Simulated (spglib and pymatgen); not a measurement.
La2AlGe in Amm2

Space group Amm2 (No. 38); a = 4.199 Å, b = 4.616 Å, c = 11.607 Å, α = β = γ = 90.00°

```
atom  site  symmetry       x       y       z
----  ----  --------  ------  ------  ------
La      2a       mm2  0.0000  0.0000  0.6410
La      2b       mm2  0.5000  0.5000  0.8559
Al      2a       mm2  0.0000  0.0000  0.9340
Ge      2b       mm2  0.5000  0.5000  0.5691
```

Describe the stacking of atomic layers parallel to (100) and the surface mesh of an ideal cut.

Surface mesh 4.616 Å × 6.246 Å, angle 111.7°, area 26.79 Å². The stacking repeats (up to a lateral shift) every 4.199 Å. Layers (atoms within 0.1 Å grouped), per mesh:

```json
[
 {"layer": "1", "height (Å)": "0.00", "atoms": "Al La", "gap to next (Å)": "2.10"},
 {"layer": "2", "height (Å)": "2.10", "atoms": "Ge La", "gap to next (Å)": "2.10"}
]
```

Structure: Materials Project mp-1223252, relaxed with DFT. Analysis: spglib and pymatgen, 0.01 Å.
